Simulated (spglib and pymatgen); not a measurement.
Space group P6/mmm (No. 191); a = b = 4.198 Å, c = 4.180 Å, α = β = 90.00°, γ = 120.00°

```csv
atom,site,symmetry,x,y,z
Gd,1a,6/mmm,0.0000,0.0000,0.0000
Ga,2d,-6m2,0.3333,0.6667,0.5000
```

Question: Generate every atomic position in the conventional cell.

Answer: 3 atoms, in fractional coordinates:

```
atom       x       y       z
----  ------  ------  ------
Gd    0.0000  0.0000  0.0000
Ga    0.3333  0.6667  0.5000
Ga    0.6667  0.3333  0.5000
```

The structure is the DFT-relaxed one (GGA, GGA+U or r2SCAN) of Materials Project entry mp-19773. Worked out with spglib and pymatgen to 0.01 Å.
